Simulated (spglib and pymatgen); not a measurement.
## BaAu: a form to analyse

```cif
data_Au4Ba4
_chemical_formula_sum 'Ba4 Au4'
_space_group_name_H-M_alt 'Pnma'
_space_group_IT_number 62
_space_group_name_Hall '-P 2ac 2n'
_cell_length_a 8.44698
_cell_length_b 4.97418
_cell_length_c 6.46878
_cell_angle_alpha 90.000
_cell_angle_beta 90.000
_cell_angle_gamma 90.000
loop_
_space_group_symop_operation_xyz
  'x, y, z'
  '-x, -y, -z'
  '-x+1/2, -y, z+1/2'
  'x+1/2, y, -z+1/2'
  'x+1/2, -y+1/2, -z+1/2'
  '-x+1/2, y+1/2, z+1/2'
  '-x, y+1/2, -z'
  'x, -y+1/2, z'
loop_
_atom_site_label
_atom_site_type_symbol
_atom_site_symmetry_multiplicity
_atom_site_Wyckoff_symbol
_atom_site_fract_x
_atom_site_fract_y
_atom_site_fract_z
_atom_site_occupancy
Ba1 Ba 4 c 0.18428 0.25000 0.63989 1
Au1 Au 4 c 0.03712 0.25000 0.13524 1
```

Compute the powder pattern for neutron radiation (λ = 1.5401 Å).

Simulated powder pattern, neutron, λ = 1.5401 Å (kinematic, ideal powder, no thermal factors, coherent scattering alone; the 30 strongest lines at most, above 1 %, up to 2θ = 90°):

| 2θ (°) | d (Å) | I/Imax (%) | hkl |
|---|---|---|---|
| 17.25 | 5.136 | 22 | (101) |
| 27.68 | 3.220 | 35 | (210) |
| 29.54 | 3.021 | 24 | (102) |
| 30.99 | 2.882 | 67 | (211) |
| 34.71 | 2.582 | 100 | (112)+(301) |
| 36.07 | 2.487 | 34 | (020) |
| 39.27 | 2.291 | 13 | (311) |
| 45.11 | 2.007 | 20 | (401) |
| 47.29 | 1.920 | 21 | (122) |
| 50.91 | 1.792 | 14 | (213) |
| 50.92 | 1.791 | 22 | (321) |
| 53.46 | 1.712 | 17 | (303) |
| 56.81 | 1.619 | 12 | (313) |
| 56.87 | 1.617 | 14 | (004) |
| 59.07 | 1.562 | 26 | (421) |
| 59.46 | 1.553 | 14 | (511) |
| 61.72 | 1.501 | 20 | (231) |
| 63.98 | 1.453 | 28 | (132) |
| 64.40 | 1.445 | 15 | (214) |
| 64.97 | 1.434 | 17 | (512) |
| 66.20 | 1.410 | 25 | (323) |
| 69.22 | 1.356 | 21 | (024) |
| 69.29 | 1.355 | 16 | (610) |
| 73.65 | 1.285 | 17 | (513) |
| 76.52 | 1.244 | 10 | (040) |
| 79.80 | 1.200 | 21 | (215) |
| 85.86 | 1.131 | 17 | (702) |
| 86.84 | 1.120 | 11 | (341) |
| 87.72 | 1.111 | 12 | (532) |
| 88.54 | 1.103 | 12 | (405) |

Structure: Materials Project mp-570775, relaxed with DFT. (spglib and pymatgen; tolerance 0.01 Å.)
